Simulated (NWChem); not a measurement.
System: C₄H₄F₂; SMILES FC(C#C)(F)C

Input file for NWChem:

```
start job
memory heap 200 mb stack 900 mb global 1100 mb
geometry units angstroms noautosym nocenter noautoz
  C     -0.038785     2.356716     0.000000
  C     -0.051000     1.148384     0.000000
  C     -0.019691    -0.324907     0.000000
  C      1.374516    -0.900962     0.000000
  F     -0.693379    -0.780279    -1.088468
  F     -0.693379    -0.780279     1.088468
  H     -0.040169     3.431884     0.000000
  H      1.917866    -0.572057     0.895217
  H      1.294191    -1.996844     0.000000
  H      1.917866    -0.572057    -0.895217
end
basis spherical
  * library 6-31g*
end
dft
  xc b3lyp
  iterations 150
end
property
  shielding 8 1 2 3 4 5 7 8 9
end
task dft property
```

Geometry: optimised at PBE0/def2-SVP.

GIAO values for the isolated, static molecule; σ is the absolute isotropic shielding, δ = σ(reference) − σ with the isolated reference molecule computed at the same levels (13C: tetramethylsilane, 19F: trichlorofluoromethane, 1H: tetramethylsilane).

Atoms are numbered as in the input.

Problem. What results follow from this input? (B3LYP/6-31G* (spherical d), GIAO.) Quantities: δ C1 (ppm); δ C2 (ppm); δ C3 (ppm); δ C4 (ppm); δ F5 (ppm); δ H7 (ppm); δ H8 (rotor mean) (ppm).

Solution. 
```
Quantity                  Value
-----------------------  ------
δ C1 (ppm)                 66.9
δ C2 (ppm)                 68.2
δ C3 (ppm)                107.5
δ C4 (ppm)                 27.1
δ F5 (ppm)               -104.3
δ H7 (ppm)                 2.09
δ H8 (rotor mean) (ppm)    1.55
```
